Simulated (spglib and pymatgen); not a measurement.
Film: LaB2Rh3, P6/mmm (No. 191), a = b = 5.4762 Å, c = 3.1561 Å, α = β = 90.00°, γ = 120.00°.

Substrate: InP, F-43m (No. 216), a = b = c = 5.9039 Å, α = β = γ = 90.00°; face (001).

Task: Find a small coincidence cell for low-index faces of LaB2Rh3 on InP (001), and its misfit.

Result: Several could match; the one computed here: lattice matching after Zur and McGill, cells up to 250 Å², about 3 % in length and 1 % in angle, strain as put on the film; geometry alone, chemistry at the interface ignored.

| film face | film meshes | substrate meshes | area (Å²) | side 1 (Å) | side 2 (Å) | angle (°) | strain 1 (%) | strain 2 (%) |
|---|---|---|---|---|---|---|---|---|
| (001) | none | – | – | – | – | – | – | – |
| (100) | 12 | 12 | 209.1 | 12.52 | 16.70 | 90.0 | -0.8 | +1.6 |
| (110) | 3 | 5 | 87.1 | 9.33 | 9.33 | 90.0 | -1.4 | -1.6 |
| (101) | none | – | – | – | – | – | – | – |

InP: Structure: Materials Project mp-20351, relaxed with DFT.

The structure is the DFT-relaxed one (GGA, GGA+U or r2SCAN) of Materials Project entry mp-3465. (spglib and pymatgen; tolerance 0.01 Å.)
